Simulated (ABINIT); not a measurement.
Planning a run of ABINIT 10.8.3 on BN (Qingsongite). The input:

```
acell 3*1.0 Angstrom
rprim 
  -0.000000000000 1.807500000000 1.807500000000
  1.807500000000 0.000000000000 1.807500000000
  1.807500000000 1.807500000000 -0.000000000000
ntypat 2
znucl 5 7
natom 2
typat 1 2
xred 
  0.000000000000 0.000000000000 0.000000000000
  0.250000000000 0.250000000000 0.250000000000
pp_dirpath "pseudos"
pseudos "B.upf, N.upf"
ecut 36
ngkpt 6 6 6
nshiftk 1
shiftk 0 0 0
kptopt 1
chksymbreak 0
istwfk *1
occopt 1
irdwfk 1
optdriver 4
nband 34
gwcalctyp 10
ecutsigx 36
symsigma 1
nkptgw 16
kptgw 
  0.0000000000 0.0000000000 0.0000000000
  0.1666666667 0.0000000000 0.0000000000
  0.3333333333 0.0000000000 0.0000000000
  0.5000000000 0.0000000000 0.0000000000
  0.1666666667 0.1666666667 0.0000000000
  0.3333333333 0.1666666667 0.0000000000
  0.5000000000 0.1666666667 0.0000000000
  -0.3333333333 0.1666666667 0.0000000000
  -0.1666666667 0.1666666667 0.0000000000
  0.3333333333 0.3333333333 0.0000000000
  0.5000000000 0.3333333333 0.0000000000
  -0.3333333333 0.3333333333 0.0000000000
  0.5000000000 0.5000000000 0.0000000000
  0.5000000000 0.3333333333 0.1666666667
  -0.3333333333 0.3333333333 0.1666666667
  -0.3333333333 0.5000000000 0.1666666667
bdgw 
  1 8
  1 8
  1 8
  1 8
  1 8
  1 8
  1 8
  1 8
  1 8
  1 8
  1 8
  1 8
  1 8
  1 8
  1 8
  1 8
ecuteps 4.8
irdscr 1
ppmodel 1
irdqps 1
indata_prefix "in"
outdata_prefix "out"
tmpdata_prefix "tmp"
```

```sh
OMP_NUM_THREADS=1 mpirun -n 4 abinit run.abi > log
```

Estimate wall time and host memory on 4 MPI ranks of Arm Neoverse N1, shared host.

It took 38 s; on shared hardware allow 19 s to 77 s. Peak host memory was 0.47 GiB.

[Paths, hosts, dates, memory and timing lines, banners, echoed tables and standing remarks are left out of the program output.]

[Logs are printed without paths, hosts, clocks, repeated set-up lines and the standing remarks that a program may print on its own settings, such as how far it seeks lower states.]

[Runs of the session that timed out or met a known fault of the program may be left out.]

[Hosts, paths, dates, database ids (printed as entryN), source tags and the programs' standing remarks are cut or masked in the printed files.]

[G0W0 gaps are taken among the corrected bands and points alone; a level outside them can change the order at an edge.]

[Where the unnamed code stands beside ABINIT at settings called matched, ABINIT's density can come from a denser mesh and the files from another edition; pairs whose starting gaps differed by over 0.03 eV were left out, so agreement reads better than it is.]
